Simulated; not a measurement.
Molecule: disilene, Si₂H₄ (charge 0, singlet). 
Coordinates optimised at B3LYP-D3(BJ)/def2-TZVP:
```xyz
6

Si    -1.0649    -0.0301     0.1741
Si     1.0649     0.0301    -0.1741
H     -1.8845     1.1541    -0.1595
H     -1.7937    -1.3004    -0.0278
H      1.8845    -1.1541     0.1595
H      1.7937     1.3004     0.0278
```

Computed values are from the program. Valence correlation only, unless marked. Open shells are spin-unrestricted. No spin-orbit coupling. No relativistic terms. CBS(X,Y): correlation extrapolated as X^-3; Hartree-Fock from the larger set. [CCSD(T)-MP2]/basis is that difference in the basis named.

```
Property                                                                                                                                            Value
-------------------------------------------------------------------  ------------------------------------------------------------------------------------
atomisation energy De                                                                              374.7 kcal/mol at CCSD(T)/CBS(cc-pV(T+d)Z,cc-pV(Q+d)Z)
vertical ionisation energy (to the doublet)                          8.34 eV at RI-MP2/CBS(aug-cc-pV(T+d)Z,aug-cc-pV(Q+d)Z)+[CCSD(T)-MP2]/aug-cc-pV(T+d)Z
vertical electron affinity (to the doublet; negative means unbound)              0.38 eV at RI-MP2/CBS(def2-TZVPPD,def2-QZVPPD)+[CCSD(T)-MP2]/def2-TZVPPD
vertical triplet-singlet gap                                         1.80 eV at RI-MP2/CBS(aug-cc-pV(T+d)Z,aug-cc-pV(Q+d)Z)+[CCSD(T)-MP2]/aug-cc-pV(T+d)Z
total energy                                                                                         -580.4761 Eh at CCSD(T)/CBS(cc-pV(T+d)Z,cc-pV(Q+d)Z)
dipole moment                                                                                                           0.00 D at CCSD(T)/aug-cc-pV(D+d)Z
T1 diagnostic                                                                                                                    0.018 at CCSD/def2-QZVPP
```

The Hartree-Fock reference is unstable (checked in the largest basis), which strains HF and MP2.
